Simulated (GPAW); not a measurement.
**C/Al(100): work function by functional and basis**

Aim: the work function of both faces of C/Al(100), and its spread over functionals and bases.

Program: GPAW 26.7.0. Level of theory: GPAW, PAW setups; slab in vacuum, relaxation, in the first sound run; inputs show where later runs differ. Results are calculated unless marked as measured.

Most raw output is cut from this account.

### 1. The starting structure

The cell holds 5 atoms: 4 Al and 1 C. Its edges and angles: a = 2.864 Å, b = 2.864 Å, c = 22.575 Å, α = 90.0°, β = 90.0°, γ = 90.0°. Vacuum lies along c.

### 2. Relaxation

Forces are removed first; all later runs use this geometry. The lowest 2 atoms are held at bulk positions and keep their forces.

The input, run.py:

```python
import json
import numpy as np
from ase import Atoms
from ase.constraints import FixAtoms
from ase.optimize import BFGS
from gpaw import GPAW, PW

slab = Atoms(
    ['Al', 'Al', 'Al', 'Al', 'C'],
    positions=[
        [1.43189, 1.43189, 8.00000],
        [0.00000, 0.00000, 10.02500],
        [1.43189, 1.43189, 12.05000],
        [0.00000, 0.00000, 14.07500],
        [1.43189, 1.43189, 14.57500]],
    cell=[[2.86378, 0.0, 0.0], [0.0, 2.86378, 0.0], [0.0, 0.0, 22.575]],
    pbc=[True, True, False])

slab.calc = GPAW(mode=PW(500), xc='PBE', kpts={'size': (11, 11, 1), 'gamma': True},
                 occupations={'name': 'fermi-dirac', 'width': 0.1}, nbands='200%',
                 convergence={'density': 1e-05}, maxiter=200,
                 poissonsolver={'dipolelayer': 'xy'},
                 symmetry={'tolerance': 1e-3, 'extra_ids': [1, 1, 0, 0, 0]}, txt='slab.txt')
result = {}
slab.set_constraint(FixAtoms([0, 1]))
path = []
opt = BFGS(slab, maxstep=0.2)
opt.attach(lambda: path.append((slab.get_potential_energy(), slab.positions.tolist(), slab.get_forces().tolist())))
result['relaxed'] = bool(opt.run(fmax=0.03, steps=40))
result['path'] = path
energy = slab.get_potential_energy()
fermi = slab.calc.get_fermi_level()
v = slab.calc.get_electrostatic_potential().mean((0, 1)) - fermi
n = slab.calc.get_pseudo_density().mean((0, 1))
L = slab.cell[2, 2]
z = np.arange(len(v)) * L / len(v)
low, high = slab.positions[:, 2].min(), slab.positions[:, 2].max()
below, above = np.interp([low - 5.8, high + 5.8], z, v)
slopes = [np.interp(x, z, np.gradient(v, z)) for x in (low - 5.8, high + 5.8)]
eps = np.array([[slab.calc.get_eigenvalues(k, s) for k in range(len(slab.calc.get_ibz_k_points()))]
                for s in range(slab.calc.get_number_of_spins())]) - fermi
top, bottom = eps[eps < 0].max(), eps[eps > 0].min()
dipole = slab.get_dipole_moment()[2]
print(f'energy {energy:.4f} eV, Fermi level {fermi:.4f} eV, dipole {dipole:.5f} e A')
print(f'potential 5.8 A off the faces, from the Fermi level: lower {below:.4f} eV, upper {above:.4f} eV')
print(f'slope of the potential there: lower {slopes[0]:.5f}, upper {slopes[1]:.5f} eV/A')
print(f'nearest levels on the mesh: {top:.4f} and {bottom:.4f} eV')
print('magnetic moment', round(slab.get_magnetic_moment(), 3))
result.update(energy=energy, fermi=fermi, dipole=dipole, below=below, above=above, slopes=slopes, edges=[top, bottom],
              z=z.tolist(), v=v.tolist(), n=n.tolist(), positions=slab.positions.tolist(),
              forces=slab.get_forces(apply_constraint=False).tolist(), moments=slab.get_magnetic_moments().tolist())
json.dump(result, open('result.json', 'w'))
```

Run with:

```bash
$ OMP_NUM_THREADS=1 OPENBLAS_NUM_THREADS=1 python run.py
```

Run time: 7.5 min. Hardware: 1 thread of Arm Neoverse V1, shared host; peak memory 0.22 GiB.

Relaxation path:

```csv
step,energy less that of the first step (eV),largest force (eV/Å)
1,0.0000,2.2228
2,-0.1184,2.1748
3,-0.7025,1.4801
4,-0.8154,0.8723
5,-0.8548,0.4308
6,-0.8594,0.3268
7,-0.8656,0.3808
8,-0.8746,0.3577
9,-0.8863,0.5257
10,-0.8957,0.5951
11,-0.9043,0.5355
12,-0.9180,0.3849
13,-0.9357,0.3860
14,-0.9464,0.2564
15,-0.9502,0.0481
16,-0.9506,0.0037
```

The atoms that moved most (Å):

```csv
atom,dx,dy,dz,length
C5,0.000,0.000,-0.638,0.638
Al3,0.000,0.000,-0.132,0.132
Al4,0.000,0.000,-0.025,0.025
```

Final coordinates:

```xyz
5
Lattice="2.8638 0.0000 0.0000 0.0000 2.8638 0.0000 0.0000 0.0000 22.5750" Properties=species:S:1:pos:R:3
Al    1.4319    1.4319    8.0000
Al    0.0000    0.0000   10.0250
Al    1.4319    1.4319   11.9177
Al    0.0000    0.0000   14.0503
C     1.4319    1.4319   13.9366
```

This step gave:

| Quantity | Value |
| --- | --- |
| dipole along the normal | 0.04404 e·Å |
| levels nearest the Fermi level on the mesh | -0.01163, 0.1292 eV from the Fermi level |
| upper work function | 3.181 eV |
| lower work function | 4.153 eV |

The electrostatic potential energy of an electron (without an applied field's), less the Fermi level, planar mean oscillates, so the rows of the table below give means over windows of 1 Å about each position, cut where the curve ends. Its maxima inside the range that stand out by 2 % of the span (Å: eV): 9.0: -1.99, 11.0: -2.98, 13.0: -1.43. Its minima: 8.0: -13.3, 10.1: -13.5, 11.9: -13.6, 14.0: -23.6.

Table of electrostatic potential energy of an electron (without an applied field's), less the Fermi level, planar mean by z; means over each step:

z (Å), electrostatic potential energy of an electron (without an applied field's), less the Fermi level, planar mean (eV) and a bar from the least value:
```
        0        4.0 ##############################
        1        4.2 ##############################
        2        4.2 ##############################
        3        4.2 ##############################
        4        4.2 ##############################
        5        4.1 ##############################
        6        3.8 #############################
        7       -0.2 ########################
        8      -10.5 ##########
        9       -3.5 ###################
       10      -10.8 #########
       11       -4.7 ##################
       12      -10.7 #########
       13       -3.4 ###################
       14      -17.4 
       15       -1.2 ######################
       16        2.9 ############################
       17        3.2 #############################
       18        3.2 #############################
       19        3.2 #############################
       20        3.2 #############################
       21        3.2 #############################
       22        3.2 #############################
```

Table of pseudo valence density, planar mean by z:

```csv
z (Å),"pseudo valence density, planar mean (e/Å³)"
3.5,1.6e-5
4.0,6.1e-5
4.5,2.3e-4
5.0,8.7e-4
5.5,0.00318
6.0,0.0111
6.5,0.0362
7.0,0.0922
7.5,0.160
8.0,0.134
8.5,0.194
9.0,0.195
9.5,0.197
10.0,0.137
10.5,0.202
11.0,0.221
11.5,0.208
12.0,0.133
12.5,0.180
13.0,0.244
13.5,0.456
14.0,0.545
14.5,0.374
15.0,0.131
15.5,0.0367
16.0,0.00922
16.5,0.00240
17.0,6.2e-4
17.5,1.6e-4
18.0,4.3e-5
```

The relaxation lowered the energy of the cell by 0.951 eV (energies extrapolated to zero smearing; the optimiser's log prints free energies). The largest force left on a free atom is 0.0037 eV/Å.

### 3. Plane waves, PBE

The work function is the vacuum plateau of the electrostatic potential less the Fermi level; a dipole layer lets the two faces have plateaus of their own.

This step: GPAW, PAW setups; slab in vacuum (GPAW 26.7.0).

Edit run.py of step 2 so:

```diff
@@ -3,4 +3,2 @@
 from ase import Atoms
-from ase.constraints import FixAtoms
-from ase.optimize import BFGS
 from gpaw import GPAW, PW
@@ -12,5 +10,5 @@
         [0.00000, 0.00000, 10.02500],
-        [1.43189, 1.43189, 12.05000],
-        [0.00000, 0.00000, 14.07500],
-        [1.43189, 1.43189, 14.57500]],
+        [1.43189, 1.43189, 11.91769],
+        [-0.00000, 0.00000, 14.05027],
+        [1.43189, 1.43189, 13.93661]],
     cell=[[2.86378, 0.0, 0.0], [0.0, 2.86378, 0.0], [0.0, 0.0, 22.575]],
@@ -22,10 +20,4 @@
                  poissonsolver={'dipolelayer': 'xy'},
-                 symmetry={'tolerance': 1e-3, 'extra_ids': [1, 1, 0, 0, 0]}, txt='slab.txt')
+                 symmetry={'tolerance': 1e-3}, txt='slab.txt')
 result = {}
-slab.set_constraint(FixAtoms([0, 1]))
-path = []
-opt = BFGS(slab, maxstep=0.2)
-opt.attach(lambda: path.append((slab.get_potential_energy(), slab.positions.tolist(), slab.get_forces().tolist())))
-result['relaxed'] = bool(opt.run(fmax=0.03, steps=40))
-result['path'] = path
 energy = slab.get_potential_energy()
```

Wall time 39 s (1 thread); peak memory 0.21 GiB.

Numbers from this step:

```
dipole along the normal                    : 0.04428 e·Å
levels nearest the Fermi level on the mesh : -0.02615, 0.1269 eV from the Fermi level
upper work function                        : 3.174 eV
lower work function                        : 4.152 eV
```

The electrostatic potential energy of an electron (without an applied field's), less the Fermi level, planar mean oscillates, so the rows of the table below give means over windows of 1 Å about each position, cut where the curve ends. Its maxima inside the range that stand out by 2 % of the span (Å: eV): 9.0: -2.00, 11.0: -2.98, 13.0: -1.44. Its minima: 8.0: -13.3, 10.1: -13.5, 11.9: -13.6, 14.0: -23.6.

Electrostatic potential energy of an electron (without an applied field's), less the Fermi level, planar mean against z; means over each step:

```csv
z (Å),"electrostatic potential energy of an electron (without an applied field's), less the Fermi level, planar mean (eV)"
0,3.97
1,4.15
2,4.15
3,4.15
4,4.15
5,4.12
6,3.76
7,-0.164
8,-10.5
9,-3.50
10,-10.8
11,-4.66
12,-10.7
13,-3.42
14,-17.4
15,-1.25
16,2.87
17,3.15
18,3.17
19,3.17
20,3.17
21,3.17
22,3.23
```

The pseudo valence density, planar mean oscillates, so the rows of the table below give means over windows of 1 Å about each position, cut where the curve ends. Its maxima inside the range that stand out by 2 % of the span (Å: e/Å³): 7.5: 0.162, 9.4: 0.201, 11.3: 0.224, 13.9: 0.555. Its minima: 7.9: 0.132, 10.0: 0.135, 12.0: 0.132.

Table of pseudo valence density, planar mean by z; means over each step:

```csv
z (Å),"pseudo valence density, planar mean (e/Å³)"
3,5.5e-6
4,8.1e-5
5,0.00116
6,0.0143
7,0.0949
8,0.155
9,0.197
10,0.167
11,0.217
12,0.160
13,0.272
14,0.501
15,0.157
16,0.0129
17,8.5e-4
18,5.6e-5
19,4.2e-6
```

The potential is flat to 1.2e-4 eV/Å where it is read, so the vacuum is wide enough.

### 4. Self-consistent run: xc = "LDA"

The same geometry under LDA, to see how far the functional moves the levels against the vacuum.

Edit run.py of step 3 so:

```diff
@@ -16,3 +16,3 @@
 
-slab.calc = GPAW(mode=PW(500), xc='PBE', kpts={'size': (11, 11, 1), 'gamma': True},
+slab.calc = GPAW(mode=PW(500), xc='LDA', kpts={'size': (11, 11, 1), 'gamma': True},
                  occupations={'name': 'fermi-dirac', 'width': 0.1}, nbands='200%',
```

It took 37 s on 1 thread; peak memory 0.2 GiB.

This step gave:

- dipole along the normal: 0.03760 e·Å
- levels nearest the Fermi level on the mesh: -0.01602, 0.1317 eV from the Fermi level
- upper work function: 3.468 eV
- lower work function: 4.298 eV

The electrostatic potential energy of an electron (without an applied field's), less the Fermi level, planar mean oscillates, so the rows of the table below give means over windows of 1 Å about each position, cut where the curve ends. Its maxima inside the range that stand out by 2 % of the span (Å: eV): 9.0: -1.81, 11.0: -2.78, 13.0: -1.22. Its minima: 8.0: -13.1, 10.1: -13.3, 11.9: -13.4, 14.0: -23.4.

Electrostatic potential energy of an electron (without an applied field's), less the Fermi level, planar mean against z; means over each step:

```csv
z (Å),"electrostatic potential energy of an electron (without an applied field's), less the Fermi level, planar mean (eV)"
0,4.14
1,4.30
2,4.30
3,4.30
4,4.30
5,4.27
6,3.90
7,-0.0250
8,-10.3
9,-3.31
10,-10.6
11,-4.45
12,-10.5
13,-3.19
14,-17.1
15,-0.992
16,3.16
17,3.45
18,3.47
19,3.47
20,3.47
21,3.47
22,3.51
```

The pseudo valence density, planar mean by z:

```csv
z (Å),"pseudo valence density, planar mean (e/Å³)"
3.5,1.5e-5
4.0,5.9e-5
4.5,2.3e-4
5.0,8.9e-4
5.5,0.00327
6.0,0.0113
6.5,0.0359
7.0,0.0913
7.5,0.161
8.0,0.133
8.5,0.195
9.0,0.194
9.5,0.197
10.0,0.136
10.5,0.202
11.0,0.220
11.5,0.209
12.0,0.132
12.5,0.181
13.0,0.243
13.5,0.456
14.0,0.545
14.5,0.373
15.0,0.131
15.5,0.0371
16.0,0.00947
16.5,0.00244
17.0,6.1e-4
17.5,1.5e-4
18.0,3.8e-5
```

Force by atom:

```csv
atom,x (eV/Å),y (eV/Å),z (eV/Å),size
Al1,0.000,0.000,0.130,0.130
Al2,0.000,0.000,0.072,0.072
Al3,0.000,0.000,0.146,0.146
Al4,0.000,0.000,-0.054,0.054
C5,0.000,0.000,-0.295,0.295
```

The upper face's work function is 3.468 eV, against 3.174 eV in the first plane-wave PBE run at this geometry.

### 5. OptPBE vdW: xc = "optPBE-vdW"

The same geometry under optPBE-vdW, to see how far the functional moves the levels against the vacuum (the van der Waals functionals take revPBE setups).

Edit run.py of step 4 so:

```diff
@@ -16,3 +16,3 @@
 
-slab.calc = GPAW(mode=PW(500), xc='LDA', kpts={'size': (11, 11, 1), 'gamma': True},
+slab.calc = GPAW(mode=PW(500), xc='optPBE-vdW', kpts={'size': (11, 11, 1), 'gamma': True},
                  occupations={'name': 'fermi-dirac', 'width': 0.1}, nbands='200%',
```

Wall time 52 s (1 thread); peak memory 0.35 GiB.

This step gave:

| Quantity | Value |
| --- | --- |
| dipole along the normal | 0.04137 e·Å |
| levels nearest the Fermi level on the mesh | -0.03883, 0.1364 eV from the Fermi level |
| upper work function | 3.355 eV |
| lower work function | 4.269 eV |

The upper face's work function is 3.355 eV, against 3.174 eV in the first plane-wave PBE run at this geometry.

### 6. Self-consistent run: xc = "vdW-DF2"

The same geometry under vdW-DF2, to see how far the functional moves the levels against the vacuum (the van der Waals functionals take revPBE setups).

Edit run.py of step 5 so:

```diff
@@ -16,3 +16,3 @@
 
-slab.calc = GPAW(mode=PW(500), xc='optPBE-vdW', kpts={'size': (11, 11, 1), 'gamma': True},
+slab.calc = GPAW(mode=PW(500), xc='vdW-DF2', kpts={'size': (11, 11, 1), 'gamma': True},
                  occupations={'name': 'fermi-dirac', 'width': 0.1}, nbands='200%',
```

Run time: 2.5 min. Hardware: 1 thread; peak memory 0.35 GiB.

Numbers from this step:

```
dipole along the normal                    : 0.03752 e·Å
levels nearest the Fermi level on the mesh : -0.01716, 0.09083 eV from the Fermi level
upper work function                        : 3.456 eV
lower work function                        : 4.285 eV
```

The upper face's work function is 3.456 eV, against 3.174 eV in the first plane-wave PBE run at this geometry.

### 7. Self-consistent run: xc = "RPBE"

The same geometry under RPBE, to see how far the functional moves the levels against the vacuum.

Edit run.py of step 6 so:

```diff
@@ -16,3 +16,3 @@
 
-slab.calc = GPAW(mode=PW(500), xc='vdW-DF2', kpts={'size': (11, 11, 1), 'gamma': True},
+slab.calc = GPAW(mode=PW(500), xc='RPBE', kpts={'size': (11, 11, 1), 'gamma': True},
                  occupations={'name': 'fermi-dirac', 'width': 0.1}, nbands='200%',
```

Wall time 33 s (1 thread); peak memory 0.21 GiB.

This step gave:

```yaml
dipole_along_the_normal: 0.04718 e·Å
levels_nearest_the_fermi_level_on_the_mesh: -0.009945, 0.1283 eV from the Fermi level
upper_work_function: 3.050 eV
lower_work_function: 4.091 eV
```

The electrostatic potential energy of an electron (without an applied field's), less the Fermi level, planar mean oscillates, so the rows of the table below give means over windows of 1 Å about each position, cut where the curve ends. Its maxima inside the range that stand out by 2 % of the span (Å: eV): 9.0: -2.08, 11.0: -3.08, 13.0: -1.52. Its minima: 8.0: -13.4, 10.1: -13.6, 11.9: -13.7, 14.0: -23.7.

Table of electrostatic potential energy of an electron (without an applied field's), less the Fermi level, planar mean by z; means over each step:

z (Å), electrostatic potential energy of an electron (without an applied field's), less the Fermi level, planar mean (eV) and a bar from the least value:
```
        0        3.9 ##############################
        1        4.1 ##############################
        2        4.1 ##############################
        3        4.1 ##############################
        4        4.1 ##############################
        5        4.1 ##############################
        6        3.7 #############################
        7       -0.2 ########################
        8      -10.6 ##########
        9       -3.6 ###################
       10      -10.9 #########
       11       -4.8 ##################
       12      -10.8 #########
       13       -3.5 ###################
       14      -17.5 
       15       -1.4 ######################
       16        2.7 ############################
       17        3.0 #############################
       18        3.0 #############################
       19        3.0 #############################
       20        3.0 #############################
       21        3.0 #############################
       22        3.1 #############################
```

The upper face's work function is 3.050 eV, against 3.174 eV in the first plane-wave PBE run at this geometry.

### 8. Self-consistent run: xc = "revPBE"

The same geometry under revPBE, to see how far the functional moves the levels against the vacuum.

Edit run.py of step 7 so:

```diff
@@ -16,3 +16,3 @@
 
-slab.calc = GPAW(mode=PW(500), xc='RPBE', kpts={'size': (11, 11, 1), 'gamma': True},
+slab.calc = GPAW(mode=PW(500), xc='revPBE', kpts={'size': (11, 11, 1), 'gamma': True},
                  occupations={'name': 'fermi-dirac', 'width': 0.1}, nbands='200%',
```

Elapsed: 39 s, on 1 thread; peak memory 0.21 GiB.

Numbers from this step:

- dipole along the normal: 0.04677 e·Å
- levels nearest the Fermi level on the mesh: -0.01064, 0.1287 eV from the Fermi level
- upper work function: 3.059 eV
- lower work function: 4.092 eV

The electrostatic potential energy of an electron (without an applied field's), less the Fermi level, planar mean oscillates, so the rows of the table below give means over windows of 1 Å about each position, cut where the curve ends. Its maxima inside the range that stand out by 2 % of the span (Å: eV): 9.0: -2.06, 11.0: -3.05, 13.0: -1.50. Its minima: 8.0: -13.3, 10.1: -13.6, 11.9: -13.7, 14.0: -23.7.

Table of electrostatic potential energy of an electron (without an applied field's), less the Fermi level, planar mean by z; means over each step:

```csv
z (Å),"electrostatic potential energy of an electron (without an applied field's), less the Fermi level, planar mean (eV)"
0,3.90
1,4.09
2,4.09
3,4.09
4,4.09
5,4.06
6,3.70
7,-0.216
8,-10.5
9,-3.57
10,-10.9
11,-4.73
12,-10.8
13,-3.49
14,-17.4
15,-1.33
16,2.76
17,3.04
18,3.06
19,3.06
20,3.06
21,3.06
22,3.12
```

The upper face's work function is 3.059 eV, against 3.174 eV in the first plane-wave PBE run at this geometry.

### 9. Real-space grid: mode = "fd"

A real-space grid is a second complete basis, so it checks the plane-wave result.

Edit run.py of step 8 so:

```diff
@@ -3,3 +3,3 @@
 from ase import Atoms
-from gpaw import GPAW, PW
+from gpaw import GPAW
 
@@ -16,3 +16,3 @@
 
-slab.calc = GPAW(mode=PW(500), xc='revPBE', kpts={'size': (11, 11, 1), 'gamma': True},
+slab.calc = GPAW(mode='fd', h=0.18, xc='PBE', kpts={'size': (11, 11, 1), 'gamma': True},
                  occupations={'name': 'fermi-dirac', 'width': 0.1}, nbands='200%',
```

It took 1.8 min on 1 thread; peak memory 0.44 GiB.

This step gave:

| Property | Result |
| --- | --- |
| dipole along the normal | 0.04404 e·Å |
| levels nearest the Fermi level on the mesh | -0.01183, 0.1293 eV from the Fermi level |
| upper work function | 3.181 eV |
| lower work function | 4.153 eV |

The upper face's work function is 3.181 eV, against 3.174 eV in the first plane-wave PBE run at this geometry.

[end of part 1 of 2]

[Logs are printed without paths, hosts, clocks, repeated set-up lines and the standing remarks that a program may print on its own settings, such as how far it seeks lower states.]

[Hosts, paths, dates, database ids (printed as entryN), source tags and the programs' standing remarks are cut or masked in the printed files.]
